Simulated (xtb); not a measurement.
AlH7Si2, SMILES [SiH3][AlH][SiH3]. All values are semi-empirical tight-binding results from xtb (GFN2-xTB unless named), good for trends rather than for accurate numbers. Geometry: GFN2-xTB.

Optimised geometry:

```xyz
10

Al    -0.4003    -0.3108    -0.3471
H     -1.4658    -1.0984    -1.2199
Si    -0.4394     2.0589    -0.8724
H      0.6085     2.5482    -1.8006
H     -0.3054     2.9586     0.3012
H     -1.7098     2.4813    -1.5086
Si     0.7846    -1.7981     1.1619
H      1.3856    -1.1006     2.3284
H      1.9230    -2.5529     0.5862
H     -0.0658    -2.8470     1.7725
```

A frequency run showed that this geometry is not a minimum.

For metal compounds this method's bond lengths and energies can be far off.

Problem. Estimate the properties. (The exact figures need the calculation; the answer reports its results.)

Solution. 
```json
{
  "orbital_gap": "2.96 eV"
}
```

Computed atomic charges and the Wiberg bond orders between heavy atoms:
charges (e) Al1 0.18, H2 -0.23, Si3 0.35, H4 -0.11, H5 -0.12, H6 -0.10, Si7 0.35, H8 -0.12, H9 -0.11, H10 -0.10. Bond orders Al1–Si3 0.95, Al1–Si7 0.95.
